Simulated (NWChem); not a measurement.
C$_{4}$H$_{4}$F$_{2}$; SMILES C#CC(C)(F)F

Program: NWChem. Geometry: optimised at PBE-D3(BJ)/def2-SVP. Level BLYP/def2-SVP: single points from the atomic guess with DIIS by default; each run changes one setting, and all converged runs end within 0.3 mHa of each other.

**Question.** Which setting needs the most SCF iterations, or fails (DIIS on 20 Fock matrices; defaults; DIIS on 3 Fock matrices; no DIIS, 40 % damping; occupation smearing of 0.005 Ha)?

**Answer.** no DIIS, 40 % damping, which doesn't converge.
```tsv
setting	SCF iterations
defaults	10
DIIS on 3 Fock matrices	15
DIIS on 20 Fock matrices	9
occupation smearing of 0.005 Ha	10
no DIIS, 40 % damping	not converged in 200
```
